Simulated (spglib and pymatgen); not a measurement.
Simulated powder pattern, Co Kα, λ = 1.79026 Å (kinematic, ideal powder, no thermal factors, no anomalous dispersion; the 14 strongest lines at most, above 1 %, up to 2θ = 90°):

```
2θ (°)  I/Imax (%)
------  ----------
27.73           46
29.52           25
31.02           71
33.65           93
35.48           50
35.87          100
36.22           15
39.54           24
40.94           18
41.38           16
49.27           26
51.12           24
54.76           19
64.66           25
```

Question: Which structure gives this pattern?
A) SrMn3(PO4)3, Imma (No. 74), a = 10.4401 Å, b = 14.0677 Å, c = 6.7082 Å, α = β = γ = 90.00°
B) LiMnPO5, P-1 (No. 2), a = 5.1799 Å, b = 5.2785 Å, c = 6.9380 Å, α = 106.74°, β = 107.47°, γ = 98.96°
C) Mn2PO4F, C2/c (No. 15), a = 13.6244 Å, b = 6.6014 Å, c = 10.2418 Å, α = γ = 90.00°, β = 120.15°
D) Mn3P3PbO12, Imma (No. 74), a = 10.4607 Å, b = 14.0962 Å, c = 6.7386 Å, α = β = γ = 90.00°

Answer: C, Mn2PO4F, C2/c (No. 15), a = 13.6244 Å, b = 6.6014 Å, c = 10.2418 Å, α = γ = 90.00°, β = 120.15°

Other candidates: LiMnPO5, DFT-relaxed, Materials Project mp-1180529; Mn3P3PbO12, DFT-relaxed, Materials Project mp-1202942; SrMn3(PO4)3, DFT-relaxed, Materials Project mp-1201132.

Structure: Materials Project mp-18822, relaxed with DFT. (spglib and pymatgen; tolerance 0.01 Å.)
